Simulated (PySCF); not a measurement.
Gas-phase reaction: SiO2 + Br2 = SiBr2 + O2

Energies from PySCF, thermal terms from the rigid-rotor harmonic-oscillator model, ideal gas at 1 bar. 'Table' is the NASA 1993 thermochemical table (part measured, part estimated). After a fit of one offset per element over all species, the range-separated, M06-2X, PBE0/def2-QZVP and CCSD(T)/def2-TZVPP enthalpies, where run, lie to one side of the table for SiO2 (+35 kJ/mol): a fault of the table's entry, another state or a shared error of the levels is possible; this was not checked at source. † marks an energy on the PBE0/def2-TZVP geometry and frequencies; other levels use their own. MP2 and CCSD(T) freeze the core. 6-31G* has spherical d functions here. Open shells (unrestricted): O2 (multiplicity 3); the rest are closed-shell singlets. B3LYP is the form with VWN-RPA correlation. Br: all electrons, no relativistic terms. MP2 isn't extrapolated to the basis-set limit; its ΔH°(298 K) is 141.6 kJ in def2-SVP and 220.8 kJ in def2-TZVPP. CCSD(T) isn't extrapolated to the basis-set limit; its ΔH°(298 K) is 107.4 kJ in def2-SVP and 178.5 kJ in def2-TZVPP. The harmonic model lacks anharmonicity and excited electronic states, which grow with temperature; levels with a mode under 35 cm⁻¹ are left out. The table's entry may be an old estimate for SiO2, SiBr2 (not checked at source). Warning, large T1 diagnostic: SiO2 (CCSD(T)/def2-TZVPP†).

| level | ΔH°(298 K), kJ | minus table | ΔG°(800 K), kJ |
|---|---|---|---|
| table | 222.2 | - | 193.3 |
| B3LYP/6-31G* | 107.2 | -115.0 | 80.8 |
| B3LYP/def2-TZVP† | 165.1 | -57.1 | 138.0 |
| CCSD(T)/def2-TZVPP† | 178.5 | -43.7 | 151.4 |
| HF/6-31G* | 17.0 | -205.2 | -11.0 |
| HF/def2-TZVP† | 64.9 | -157.3 | 37.8 |
| M06-2X/def2-TZVP† | 158.2 | -64.0 | 131.1 |
| MP2/def2-SVP† | 141.6 | -80.6 | 114.4 |
| PBE0/def2-QZVP† | 141.2 | -81.0 | 114.1 |
| PBE0/def2-SVP† | 69.2 | -153.0 | 42.0 |
| r2SCAN/def2-TZVP† | 151.8 | -70.4 | 124.6 |
| LDA/def2-TZVP† | 174.7 | -47.5 | 147.6 |
